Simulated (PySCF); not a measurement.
Gas-phase reaction: 4 (CH3)2SiH2 + C4H8 (isobutene) = 4 (CH3)3SiH

Method: PySCF energies plus ideal-gas RRHO corrections (1 bar). † marks an energy on the PBE0/def2-TZVP geometry and frequencies; other levels use their own. 6-31G* has spherical d functions here. All species are closed-shell singlets. B3LYP is the form with VWN-RPA correlation.

PBE/def2-SVP gives ΔH°(298 K) = -206 kJ.

What do PBE0/def2-SVP†, B3LYP/6-31G*, PBE/def2-TZVP† give?

PBE0/def2-SVP†: -221 kJ; B3LYP/6-31G*: -191 kJ; PBE/def2-TZVP†: -221 kJ. For scale, ΔH°(298 K) is -206 kJ at this level, -240 kJ at ωB97M-V/def2-TZVP†, and runs from -254 to 4 kJ over the 18 levels computed († marks an energy on the PBE0/def2-TZVP geometry).
